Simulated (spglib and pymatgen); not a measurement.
**SmRu₂: a form to analyse**

```yaml
crystal:
  lattice:
    - [5.26502, 0.00000, 0.00000]
    - [-2.63251, 4.55964, 0.00000]
    - [0.00000, 0.00000, 9.06301]
  atoms:
    - { symbol: Sm, position: [0.33333, 0.66667, 0.43247] }
    - { symbol: Sm, position: [0.66667, 0.33333, 0.56753] }
    - { symbol: Sm, position: [0.66667, 0.33333, 0.93247] }
    - { symbol: Sm, position: [0.33333, 0.66667, 0.06753] }
    - { symbol: Ru, position: [0.00000, 0.00000, 0.50000] }
    - { symbol: Ru, position: [0.00000, 0.00000, 0.00000] }
    - { symbol: Ru, position: [0.83061, 0.16939, 0.25000] }
    - { symbol: Ru, position: [0.16939, 0.83061, 0.75000] }
    - { symbol: Ru, position: [0.66122, 0.83061, 0.75000] }
    - { symbol: Ru, position: [0.33878, 0.16939, 0.25000] }
    - { symbol: Ru, position: [0.83061, 0.66122, 0.25000] }
    - { symbol: Ru, position: [0.16939, 0.33878, 0.75000] }
```

### Question
Write the same structure as an XYZ file.

### Answer

```xyz
12
Lattice="5.2650 0.0000 0.0000 -2.6325 4.5596 0.0000 0.0000 0.0000 9.0630" Properties=species:S:1:pos:R:3 pbc="T T T"
Sm     0.0000     3.0398     3.9195
Sm     2.6325     1.5199     5.1435
Sm     2.6325     1.5199     8.4510
Sm     0.0000     3.0398     0.6120
Ru     0.0000     0.0000     4.5315
Ru     0.0000     0.0000     0.0000
Ru     3.9273     0.7724     2.2658
Ru    -1.2947     3.7873     6.7973
Ru     1.2947     3.7873     6.7973
Ru     1.3378     0.7724     2.2658
Ru     2.6325     3.0149     2.2658
Ru     0.0000     1.5447     6.7973
```

The structure is the DFT-relaxed one (GGA, GGA+U or r2SCAN) of Materials Project entry mp-1102438. (spglib and pymatgen; tolerance 0.01 Å.)
